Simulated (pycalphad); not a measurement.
All values are pycalphad results on the COST 507 light-alloy database (1999) (1 atm), not direct measurements. The database dates from 1999; later assessments differ in places, in temperatures and in the compounds included. Amounts are mole fractions of atoms.

Give the equilibrium state of Mn-0.68Ti (at.%) at 1117 °C.

bcc, fraction 0.781, with 0.73 Ti at.%; fcc, fraction 0.219, with 0.49 Ti at.%.
